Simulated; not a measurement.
**(NaBr)3(SrS)1 [001] superlattice, started as rocksalt type: from the cell to its phonons**

Wanted: phonon frequencies of (NaBr)3(SrS)1 [001] superlattice, started as rocksalt type and what follows from them.

Main program and level: unnamed code; DFT PBE, scalar-relativistic, plane waves, PAW.

The structure was built from a prototype and need not be the compound's stable phase.

**1. Set-up**

It takes space group P4/mmm (No. 123, tetragonal). The conventional cell has a = 4.230 Å, b = 4.230 Å, c = 11.965 Å, α = 90.00°, β = 90.00°, γ = 90.00°. Nearest to Br lie 5 Na at 2.99 Å and 1 Sr at 2.99 Å. Nearest to Br lie 6 Na at 2.99 Å. Na has 5 Br at 2.99 Å and 1 S at 2.99 Å nearest. Na has 6 Br at 2.99 Å nearest. S has 2 Na at 2.99 Å and 4 Sr at 2.99 Å nearest. Nearest to Sr lie 2 Br at 2.99 Å and 4 S at 2.99 Å. Farther neighbours and most contacts between anions are not listed.

**2. Relaxation**

The cell and atoms are relaxed, since residual forces and stress would shift the frequencies.

Input file input.yaml:

```yaml
crystal:
  lattice:
    - [2.99125, 2.99125, 0.0]
    - [-2.99125, 2.99125, 0.0]
    - [0.0, 0.0, 11.965]
  atoms:
    - { symbol: Br, position: [0.5, 0.5, 0.0] }
    - { symbol: Br, position: [0.0, 0.0, 0.25] }
    - { symbol: Br, position: [0.5, 0.5, 0.5] }
    - { symbol: Na, position: [0.0, 0.0, 0.0] }
    - { symbol: Na, position: [0.5, 0.5, 0.25] }
    - { symbol: Na, position: [0.0, 0.0, 0.5] }
    - { symbol: S, position: [0.0, 0.0, 0.75] }
    - { symbol: Sr, position: [0.5, 0.5, 0.75] }
kpoints:
  mp_grid: { grid: [6, 6, 2] }
hamiltonian:
  xc: pbe
scf:
  occupations: { method: gaussian, width: 0.02 }
output:
  forces: true
  stress: true
  eigenvalues: true
  write_density: true
  write_potential: true
  elf: true
  volumetric_format: npy
relax:
  adjacent_minimum: "off"
  f_tol: 0.005
  max_steps: 80
  cell: { stress_tol: 0.05 }
```

The run is started by

```sh
> dft run input.yaml --threads 4 --pin off --max-ram 14336MiB --backend cpu --events-out ev --progress --plain --runs-dir out
```

Numbers of over 12 decimals in the logs are rounded to 6 here.

Log:

```text
Engine: dft, aarch64-unknown-linux-gnu
Pseudopotentials: kind: paw
Pseudopotential: Br, paw, valence charge 7, recommended cutoff 420 eV (normal), Br.paw
Pseudopotential: Na, paw, valence charge 9, recommended cutoff 420 eV (normal), Na.paw
Pseudopotential: S, paw, valence charge 6, recommended cutoff 420 eV (normal), S.paw
Pseudopotential: Sr, paw, valence charge 10, recommended cutoff 420 eV (normal), Sr.paw
Functional definition: PBE
  parameter kappa = 0.804
  parameter beta = 0.066725
  exchange = pbe_x(kappa = kappa, mu = beta*pi^2/3)
  correlation = pbe_c(beta = beta)
Crystal: 8 atoms, lattice volume = 214.116 Å³
Basis set: ecut = 420 eV, 4115 PW (Γ), exchange–correlation on 60×60×160 points (8 copies of the dense FFT grid, shifted against one another)
Bands: 40, of which v1, the nominal top of the filled ones, is band 32 counted from 1 (31 counted from 0)
Symmetry: 16 space group operations
Space group: P4/mmm (ITA 123), of the structure as read, at distance tolerance 6.0e-5 Å
k-points: 20 of 72
Non-local potential: Br, projectors of the file, l = 0: 2, l = 1: 2, l = 2: 2
Non-local potential: Na, projectors of the file, l = 0: 3, l = 1: 2, l = 2: 1
Non-local potential: S, projectors of the file, l = 0: 2, l = 1: 2, l = 2: 2
Non-local potential: Sr, projectors of the file, l = 0: 3, l = 1: 2, l = 2: 2
PAW form: soft (Blöchl's): semilocal exchange-correlation on the pseudo side does not see the compensation charge
PAW one-centre angular grid: Br, 110 points (default); XC on 64 Gauss nodes
PAW one-centre angular grid: Na, 110 points (default); XC on 64 Gauss nodes
PAW one-centre angular grid: S, 110 points (default); XC on 64 Gauss nodes
PAW one-centre angular grid: Sr, 110 points (default); XC on 64 Gauss nodes
Initial density: superposition of atomic densities (neutral atoms: chi_scale 0, normalization atom), corrected by the library's trained network
Initial wavefunctions: pseudopotential atomic-orbital guess
Functional: x = pbe(κ = 0.804, μ = 0.219515), c = pbe(β = 0.066725)
SCF iter   1: F=—  HF=-17268.599400 eV  |F-HF|=—  |Δ(HF+E_count)|=         —  Δρ=5.28e-4  dr2=2.55e-3  ethr=1.77e-3  ⟨swp⟩=11.8  Hψ=4378  notcnv=0
preconditioner: auto → Resta (q_TF=auto, 2.231 Å⁻¹)  ε∞=3.4  [insulator: Δε(μ)=2.507 eV  Ē_g=8.282 eV  σ=0.020 eV  W_gap=1.00  n_scr=48 (ndim 8)  ℏωp=12.9 eV  f_vac=0.006  D(μ)=0.00/eV (n_scr^D=0)  ε∞_Penn≈3.4]
SCF iter   2: F=—  HF=-17268.601005 eV  |F-HF|=—  |Δ(HF+E_count)|=   1.61e-3  Δρ=2.95e-4  dr2=8.84e-4  ethr=3.99e-6  ⟨swp⟩=3.6  Hψ=1978  notcnv=0  defer=41
SCF iter   3: F=—  HF=-17268.600786 eV  |F-HF|=—  |Δ(HF+E_count)|=   2.19e-4  Δρ=1.40e-4  dr2=1.25e-4  ethr=1.38e-6  ⟨swp⟩=2.0  Hψ=1014  notcnv=0  defer=41
SCF iter   4: F=—  HF=-17268.600757 eV  |F-HF|=—  |Δ(HF+E_count)|=   2.90e-5  Δρ=4.78e-5  dr2=6.82e-6  ethr=1.95e-7  ⟨swp⟩=2.2  Hψ=1093  notcnv=0  defer=41
SCF iter   5: F=—  HF=-17268.601112 eV  |F-HF|=—  |Δ(HF+E_count)|=   3.55e-4  Δρ=1.98e-5  dr2=7.48e-7  ethr=1.07e-8  ⟨swp⟩=2.0  Hψ=1383  notcnv=0  defer=41
SCF iter   6: F=-17268.601112 eV  HF=-17268.601112 eV  |F-HF|=6.73e-8  |Δ(HF+E_count)|=   4.48e-7  Δρ=8.37e-6  dr2=7.66e-8  ethr=1.56e-10  ⟨swp⟩=16.9  Hψ=6789  notcnv=0
SCF 1 converged in 6 iterations: F = -17268.601112 eV  dr2 = 7.66e-8
  Residual-converged pass: ⟨swp⟩=1.0  Hψ=880  notcnv=0  max |occ|·‖R‖ = 7.0e-9 eV (tolerance 1.0e-8 eV)  dr2=7.66e-8  dr2_onsite=6.46e-8  max |Δocc| = 0.0e0
  greatest PAW one-centre occupation: 0.999 electrons in one spin orbital (limit 2), on the Na atom at site 4 (counted from 0), in its partial waves of l = 0
relax step   1: F+E_penalty+E_count = -17268.60111241 eV  Δ(F+E_penalty+E_count) = +0.000e0 eV  max|allowed force component| = 5.158e-1 eV/Å  Δτ_max = 0.0000 Å  P = +0.976 GPa  Ω = 214.116 Å³  (6 SCF iters, dr2 threshold 1.00e-7 eV, accepted)
Crystal: 8 atoms, lattice volume = 220.943 Å³
Basis set: ecut = 420 eV, 4289 PW (Γ), exchange–correlation on 60×60×160 points (8 copies of the dense FFT grid, shifted against one another)
Initial density: handed on by an earlier stage of this run
Initial wavefunctions: those handed on with the density
iter 1 solved again at ethr=7.66e-5 eV; its pass at ethr=3.10e-3 eV (dr2=4.90e-2 eV) is discarded
SCF iter   1: F=—  HF=-17268.683624 eV  |F-HF|=—  |Δ(HF+E_count)|=         —  Δρ=4.84e-3  dr2=4.99e-2  ethr=7.66e-5  ⟨swp⟩=3.0  Hψ=4407  notcnv=0
preconditioner: auto → Resta (q_TF=auto, 2.219 Å⁻¹)  ε∞=3.5  [insulator: Δε(μ)=2.747 eV  Ē_g=8.128 eV  σ=0.020 eV  W_gap=1.00  n_scr=48 (ndim 8)  ℏωp=12.7 eV  f_vac=0.008  D(μ)=0.00/eV (n_scr^D=0)  ε∞_Penn≈3.5]
SCF iter   2: F=—  HF=-17268.669477 eV  |F-HF|=—  |Δ(HF+E_count)|=   1.41e-2  Δρ=2.50e-3  dr2=1.37e-2  ethr=7.66e-5  ⟨swp⟩=3.1  Hψ=1268  notcnv=0
SCF iter   3: F=—  HF=-17268.664394 eV  |F-HF|=—  |Δ(HF+E_count)|=   5.08e-3  Δρ=3.39e-4  dr2=5.56e-4  ethr=2.13e-5  ⟨swp⟩=3.4  Hψ=1810  notcnv=0  defer=6
SCF iter   4: F=—  HF=-17268.664450 eV  |F-HF|=—  |Δ(HF+E_count)|=   5.56e-5  Δρ=9.90e-5  dr2=3.12e-5  ethr=8.68e-7  ⟨swp⟩=2.5  Hψ=1228  notcnv=0  defer=6
SCF iter   5: F=—  HF=-17268.664457 eV  |F-HF|=—  |Δ(HF+E_count)|=   6.69e-6  Δρ=4.12e-5  dr2=3.24e-6  ethr=4.87e-8  ⟨swp⟩=2.0  Hψ=1399  notcnv=0  defer=7
SCF iter   6: F=-17268.664457 eV  HF=-17268.664457 eV  |F-HF|=1.05e-7  |Δ(HF+E_count)|=   3.68e-7  Δρ=1.02e-5  dr2=2.52e-7  ethr=1.25e-9  ⟨swp⟩=15.9  Hψ=7844  notcnv=0
the search or the solves at the SCF's close seem to have found levels that the self-consistency loop had missed (the run counts 2). By its estimate they hold under 1e-12 electrons; where the run keeps them, the occupations were computed again with them
SCF 2 converged in 6 iterations: F = -17268.664457 eV  dr2 = 2.52e-7
relax step   2: F+E_penalty+E_count = -17268.66445717 eV  Δ(F+E_penalty+E_count) = -6.334e-2 eV  max|allowed force component| = 2.976e-1 eV/Å  Δτ_max = 0.1589 Å  P = -0.175 GPa  Ω = 220.943 Å³  energy of the carried Pulay correction = -2.742e-4 eV  (6 SCF iters, dr2 threshold 8.00e-7 eV, accepted)
Crystal: 8 atoms, lattice volume = 219.887 Å³
iter 1 solved again at ethr=3.62e-6 eV; its pass at ethr=3.10e-3 eV (dr2=2.32e-3 eV) is discarded
SCF iter   1: F=—  HF=-17268.688848 eV  |F-HF|=—  |Δ(HF+E_count)|=         —  Δρ=1.09e-3  dr2=2.50e-3  ethr=3.62e-6  ⟨swp⟩=3.0  Hψ=4036  notcnv=0
preconditioner: auto → Resta (q_TF=auto, 2.221 Å⁻¹)  ε∞=3.5  [insulator: Δε(μ)=2.781 eV  Ē_g=8.130 eV  σ=0.020 eV  W_gap=1.00  n_scr=48 (ndim 8)  ℏωp=12.8 eV  f_vac=0.005  D(μ)=0.00/eV (n_scr^D=0)  ε∞_Penn≈3.5]
SCF iter   2: F=—  HF=-17268.688311 eV  |F-HF|=—  |Δ(HF+E_count)|=   5.37e-4  Δρ=5.47e-4  dr2=6.88e-4  ethr=3.62e-6  ⟨swp⟩=2.0  Hψ=929  notcnv=0
SCF iter   3: F=—  HF=-17268.688263 eV  |F-HF|=—  |Δ(HF+E_count)|=   4.77e-5  Δρ=8.60e-5  dr2=3.73e-5  ethr=1.07e-6  ⟨swp⟩=2.1  Hψ=1199  notcnv=0
SCF iter   4: F=—  HF=-17268.688255 eV  |F-HF|=—  |Δ(HF+E_count)|=   8.12e-6  Δρ=3.06e-5  dr2=1.98e-6  ethr=5.82e-8  ⟨swp⟩=2.0  Hψ=1357  notcnv=0
SCF iter   5: F=-17268.688255 eV  HF=-17268.688255 eV  |F-HF|=2.50e-8  |Δ(HF+E_count)|=   4.48e-8  Δρ=1.10e-5  dr2=2.58e-7  ethr=1.25e-9  ⟨swp⟩=14.6  Hψ=7723  notcnv=0
SCF 3 converged in 5 iterations: F = -17268.688255 eV  dr2 = 2.58e-7
relax step   3: F+E_penalty+E_count = -17268.68825485 eV  Δ(F+E_penalty+E_count) = -2.380e-2 eV  max|allowed force component| = 6.072e-2 eV/Å  Δτ_max = 0.0614 Å  P = +0.015 GPa  Ω = 219.887 Å³  energy of the carried Pulay correction = -2.323e-4 eV  (5 SCF iters, dr2 threshold 8.00e-7 eV, accepted)
[...]
relax step   4: F+E_penalty+E_count = -17268.69164512 eV  Δ(F+E_penalty+E_count) = -3.390e-3 eV  max|allowed force component| = 2.476e-2 eV/Å  Δτ_max = 0.0271 Å  P = +0.052 GPa  Ω = 219.995 Å³  energy of the carried Pulay correction = -2.366e-4 eV  (5 SCF iters, dr2 threshold 2.30e-7 eV, accepted)
[...]
relax step   5: F+E_penalty+E_count = -17268.69235900 eV  Δ(F+E_penalty+E_count) = -7.139e-4 eV  max|allowed force component| = 5.438e-3 eV/Å  Δτ_max = 0.0163 Å  P = -0.007 GPa  Ω = 220.717 Å³  energy of the carried Pulay correction = -2.653e-4 eV  (6 SCF iters, dr2 threshold 4.10e-8 eV, accepted)
[...]
relax step   6: F+E_penalty+E_count = -17268.69237685 eV  Δ(F+E_penalty+E_count) = -1.785e-5 eV  max|allowed force component| = 3.265e-3 eV/Å  Δτ_max = 0.0037 Å  P = +0.006 GPa  Ω = 220.612 Å³  energy of the carried Pulay correction = -2.611e-4 eV  (6 SCF iters, dr2 threshold 1.85e-9 eV, accepted)
Basis set: ecut = 420 eV, 4265 PW (Γ), exchange–correlation on 60×60×180 points (8 copies of the dense FFT grid, shifted against one another)
Initial wavefunctions: pseudopotential atomic-orbital guess (no wavefunctions were taken with the density)
iter 1 solved again at ethr=1.18e-7 eV; its pass at ethr=3.10e-3 eV (dr2=7.52e-5 eV) is discarded
SCF iter   1: F=—  HF=-17268.687760 eV  |F-HF|=—  |Δ(HF+E_count)|=         —  Δρ=2.64e-4  dr2=3.68e-6  ethr=1.18e-7  ⟨swp⟩=4.7  Hψ=7035  notcnv=0
preconditioner: auto → Resta (q_TF=auto, 2.220 Å⁻¹)  ε∞=3.5  [insulator: Δε(μ)=2.782 eV  Ē_g=8.131 eV  σ=0.020 eV  W_gap=1.00  n_scr=48 (ndim 8)  ℏωp=12.7 eV  f_vac=0.007  D(μ)=0.00/eV (n_scr^D=0)  ε∞_Penn≈3.5]
SCF iter   2: F=—  HF=-17268.691336 eV  |F-HF|=—  |Δ(HF+E_count)|=   3.58e-3  Δρ=1.33e-4  dr2=8.81e-7  ethr=5.75e-9  ⟨swp⟩=2.0  Hψ=1440  notcnv=0
SCF iter   3: F=—  HF=-17268.692579 eV  |F-HF|=—  |Δ(HF+E_count)|=   1.24e-3  Δρ=1.71e-5  dr2=2.80e-8  ethr=1.38e-9  ⟨swp⟩=2.0  Hψ=1440  notcnv=0
SCF iter   4: F=—  HF=-17268.692599 eV  |F-HF|=—  |Δ(HF+E_count)|=   2.02e-5  Δρ=1.41e-6  dr2=3.14e-9  ethr=4.37e-11  ⟨swp⟩=2.0  Hψ=1440  notcnv=0
SCF iter   5: F=—  HF=-17268.692599 eV  |F-HF|=—  |Δ(HF+E_count)|=   4.07e-8  Δρ=3.60e-7  dr2=4.33e-10  ethr=4.91e-12  ⟨swp⟩=2.0  Hψ=1212  notcnv=0
SCF iter   6: F=—  HF=-17268.692599 eV  |F-HF|=—  |Δ(HF+E_count)|=  8.80e-10  Δρ=1.94e-7  dr2=1.44e-10  ethr=1.00e-12  ⟨swp⟩=8.6  Hψ=4284  notcnv=0
SCF iter   7: F=-17268.692599 eV  HF=-17268.692599 eV  |F-HF|=0.00e0  |Δ(HF+E_count)|=  5.82e-11  Δρ=6.73e-8  dr2=1.40e-11  ethr=1.00e-12  ⟨swp⟩=6.8  Hψ=3511  notcnv=0
SCF 7 converged in 7 iterations: F = -17268.692599 eV  dr2 = 1.40e-11
relax step   7: F+E_penalty+E_count = -17268.69259916 eV  Δ(F+E_penalty+E_count) = -2.223e-4 eV  max|allowed force component| = 3.280e-3 eV/Å  Δτ_max = 0.0000 Å  P = +0.004 GPa  Ω = 220.612 Å³  stress off target by 4.52e-3 GPa  SCF on the basis re-selected at this cell (its energy is not comparable with the rows above)  (7 SCF iters)
basis re-selected at this cell: Δ(F+E_penalty+E_count) = -2.223e-4 eV, ΔP = -0.002 GPa vs the last step (what re-selecting the basis moved, of the pressure what is left beyond the Pulay correction that the steps carried, after the strain that the cell walked since its last selection, with what the two solves' SCF thresholds leave and, on support functions, any second-order correction that the steps lacked; it is no measure of the basis error at this ecutwfc). The dense FFT grid was sized anew with the basis: this SCF ran on 30×30×90 points, the steps before it on 30×30×80, so part of this shift can come from that change (see relax.cell in the input reference). [rest of the remark cut]
SCF converged after 7 iterations
Free energy (F): -17268.692599 eV
Harris-Foulkes:  -17268.692599 eV  (|F-HF|=0.00e0)
Internal energy: -17268.692599 eV  (E = F + TS)
E sigma→0 (E₀):  -17268.692599 eV
Fermi energy:    4.778192 eV
--- Per-component energies (eV) ---
  E_band       = -816.432651
  E_kinetic    = 1117.370992
  E_local      = -5484.287942  (includes V_loc(G=0)·N_el)
  E_nonlocal   = 786.193362
  E_hartree    = 1839.578897
  E_xc         = -1184.508732
  E_vxc        = -715.037939  (∫ρ·V_xc dr)
  E_paw        = -10824.182724  (= ΣΔE_a)
  E_vpaw       = -199.828913  (= ΣTr[D̂ρ^β])
  E_aug_tail   = -0.000101  (compensation charges beyond the density's cutoff)
  E_ewald      = -3518.856351
  E_smearing   = -0.000000  (= −TS)
  E_closure    = -0.000000  (closes the sum)
  Σ components = -17268.692599   (vs F -17268.692599, Δ=0.00e0)
--- Forces (eV/Å), atoms counted from 1 ---
  atom   1  Br    -0.00000000     0.00000000    -0.00328038
  atom   2  Br    -0.00000000     0.00000000     0.00000000
  atom   3  Br    -0.00000000     0.00000000     0.00328038
  atom   4  Na    -0.00000000     0.00000000     0.00200703
  atom   5  Na    -0.00000000    -0.00000000     0.00000000
  atom   6  Na    -0.00000000     0.00000000    -0.00200703
  atom   7  S     -0.00000000     0.00000000     0.00000000
  atom   8  Sr    -0.00000000    -0.00000000     0.00000000
  max |Σ_I F_I| component: 2.57e-27 eV/Å
--- Stress (GPa, compression-positive) ---
        0.004143      -0.000000       0.000000
       -0.000000       0.004143      -0.000000
        0.000000      -0.000000       0.004524
  P = ⅓ Tr σ = 0.0043 GPa (0.043 kbar)
--- Band table (eV; the first three rows and the last of 20) ---
  k-point 0: bands = [... 28 lower, 1.9216, 2.7105, 3.3882, 3.3882, 6.1681, 6.6072, 7.9878, 8.0039, ... 4 higher]
  k-point 1: bands = [... 28 lower, 1.9193, 2.5778, 3.3873, 3.3873, 6.6082, 6.8518, 6.9412, 8.3140, ... 4 higher]
  k-point 2: bands = [... 28 lower, 1.9178, 2.7016, 2.8054, 3.1533, 6.7613, 7.1710, 8.1850, 8.3320, ... 4 higher]
  k-point 19: bands = [... 28 lower, 1.4878, 2.6551, 2.6551, 2.8104, 7.3309, 7.3309, 8.5263, 8.6075, ... 4 higher]
--- Relaxed structure (6 steps of the walk, 6 accepted, 1 SCFs on fresh bases) ---
  F+E_penalty+E_count = -17268.69259916 eV   max|allowed force component| = 3.280e-3 eV/Å   (the final SCF, on the basis selected at the relaxed cell)
  cell:  # Å, volume = 220.6123 Å³
    - [3.006553, 3.006553, 0.0]
    - [-3.006553, 3.006553, 0.0]
    - [0.0, 0.0, 12.202874]
  atoms:
    - { symbol: Br, position: [0.5, 0.5, 0.0057791] }
    - { symbol: Br, position: [0, 0, 0.250000] }
    - { symbol: Br, position: [0.5, 0.5, 0.494221] }
    - { symbol: Na, position: [0, 0, -0.010119] }
    - { symbol: Na, position: [0.5, 0.5, 0.250000] }
    - { symbol: Na, position: [0, 0, 0.510119] }
    - { symbol: S, position: [0, 0, 0.750000] }
    - { symbol: Sr, position: [0.5, 0.5, 0.750000] }
```

It took 21 s on 4 threads of Arm Neoverse V1, shared host; peak memory 0.64 GiB.

Step by step:

| step | energy less that of the first step (eV) | largest force component (eV/Å) | pressure (GPa) | volume (Å³) |
| --- | --- | --- | --- | --- |
| 1 | 0.0000 | 0.5158 | 0.98 | 214.12 |
| 2 | -0.0633 | 0.2976 | -0.18 | 220.94 |
| 3 | -0.0871 | 0.0607 | 0.02 | 219.89 |
| 4 | -0.0905 | 0.0248 | 0.05 | 220.00 |
| 5 | -0.0912 | 0.0054 | -0.01 | 220.72 |
| 6 | -0.0913 | 0.0033 | 0.01 | 220.61 |
| 7* | -0.0915 | 0.0033 | 0.00 | 220.61 |

Relaxation steps marked * repeat the geometry before them on a plane-wave basis chosen anew for their cell, so energy and pressure can jump there.

Forces are held to the 16 operations that the run works with; a distortion that breaks them can't arise in this run.

| conventional cell, symmetrised | before | after | change |
| --- | --- | --- | --- |
| a (Å) | 4.230 | 4.252 | +0.5 % |
| b (Å) | 4.230 | 4.252 | +0.5 % |
| c (Å) | 11.965 | 12.203 | +2.0 % |
| volume (Å³/atom) | 26.76 | 27.58 | +3.0 % |

The atoms that moved most (Å, as changes of fractional coordinates times the final cell):

| atom | dx | dy | dz | length |
| --- | --- | --- | --- | --- |
| Na6 | 0.000 | 0.000 | 0.123 | 0.123 |
| Na4 | 0.000 | 0.000 | -0.123 | 0.123 |
| Br1 | 0.000 | 0.000 | 0.071 | 0.071 |
| Br3 | 0.000 | 0.000 | -0.071 | 0.071 |

Final coordinates:

```cif
data_structure
_symmetry_space_group_name_H-M 'P 1'
_symmetry_Int_Tables_number 1
_cell_length_a 4.2519
_cell_length_b 4.2519
_cell_length_c 12.2029
_cell_angle_alpha 90.000
_cell_angle_beta 90.000
_cell_angle_gamma 90.000
_cell_volume 220.61
loop_
_atom_site_label
_atom_site_type_symbol
_atom_site_fract_x
_atom_site_fract_y
_atom_site_fract_z
_atom_site_occupancy
Br1 Br 0.50000 0.50000 0.00578 1
Br2 Br 0.00000 0.00000 0.25000 1
Br3 Br 0.50000 0.50000 0.49422 1
Na4 Na 0.00000 0.00000 0.98988 1
Na5 Na 0.50000 0.50000 0.25000 1
Na6 Na 0.00000 0.00000 0.51012 1
S7 S 0.00000 0.00000 0.75000 1
Sr8 Sr 0.50000 0.50000 0.75000 1
```

This step gave:

- pressure: 0.004270 GPa
- gap on the k-mesh: 2.780 eV
- volume per atom: 27.58 Å³
- direct gap on mesh: 2.780 eV

Electrostatic potential energy in the ac plane at fractional y = 0.000, with atoms of Br and Na and S within 0.2 Å of it. With pseudopotentials it is smooth inside the atoms' cores, unlike the true potential.

Ten even steps from '0' (-63 eV) to '9' (8 eV), each cell a mean:
```
02799999999851
78999999999987
99999999999999
99999999999999
56899999999976
54589999999744
44699999999854
78999999999987
99999999999999
99999999999999
46899999999975
01789999999850
35899999999974
89999999999999
99999999999999
99999999999999
34799999999964
00389999999710
00489999999720
67899999999987
99999999999999
99999999999999
78999999999988
13799999999862
```
Columns run along a (4.3 Å; values clipped at the 3rd and 97th percentile), rows up along c (12.2 Å). Atoms in or near the plane, at fractional coordinates: Br at (0.00, 0.25), Na at (0.00, 0.99), Na at (0.00, 0.51), S at (0.00, 0.75).

Valence density in the ac plane at fractional y = 0.000, with atoms of Br and Na and S within 0.2 Å of it. It is the smooth field of the valence electrons, not physical close to the nuclei.

Values in e/Å³, 24 rows by 14 columns, each cell a mean:
```
14  7  1  0  0  0  0  0  0  0  0  0  3 10
 1  1  0  0  0  0  0  0  0  0  0  0  0  1
 0  0  0  0  0  0  0  0  0  0  0  0  0  0
 0  0  0  0  0  0  0  0  0  0  0  0  0  0
 1  1  1  0  0  0  0  0  0  0  0  0  1  1
 0  1  1  1  0  0  0  0  0  0  0  1  1  1
 1  1  1  0  0  0  0  0  0  0  0  1  1  1
 1  1  0  0  0  0  0  0  0  0  0  0  1  1
 0  0  0  0  0  0  0  0  0  0  0  0  0  0
 0  0  0  0  0  0  0  0  0  0  0  0  0  0
 5  2  0  0  0  0  0  0  0  0  0  0  1  3
17 10  1  0  0  0  0  0  0  0  0  0  4 13
 6  3  0  0  0  0  0  0  0  0  0  0  1  4
 0  0  0  0  0  0  0  0  0  0  0  0  0  0
 0  0  0  0  0  0  0  0  0  0  0  0  0  0
 0  0  0  0  0  0  0  0  0  0  0  0  0  0
 1  1  1  0  0  0  0  0  0  0  0  0  1  1
 0  1  1  1  0  0  0  0  0  0  0  1  1  1
 1  1  1  1  0  0  0  0  0  0  0  1  1  1
 1  1  0  0  0  0  0  0  0  0  0  0  1  1
 0  0  0  0  0  0  0  0  0  0  0  0  0  0
 0  0  0  0  0  0  0  0  0  0  0  0  0  0
 1  0  0  0  0  0  0  0  0  0  0  0  0  1
12  7  1  0  0  0  0  0  0  0  0  0  2  9
```
Columns run along a (4.3 Å), rows up along c (12.2 Å). Atoms in or near the plane, at fractional coordinates: Br at (0.00, 0.25), Na at (0.00, 0.99), Na at (0.00, 0.51), S at (0.00, 0.75).

[end of part 1 of 3]

[Logs are printed without paths, hosts, clocks, repeated set-up lines and the standing remarks that a program may print on its own settings, such as how far it seeks lower states.]

[Hosts, paths, dates, database ids (printed as entryN), source tags and the programs' standing remarks are cut or masked in the printed files.]
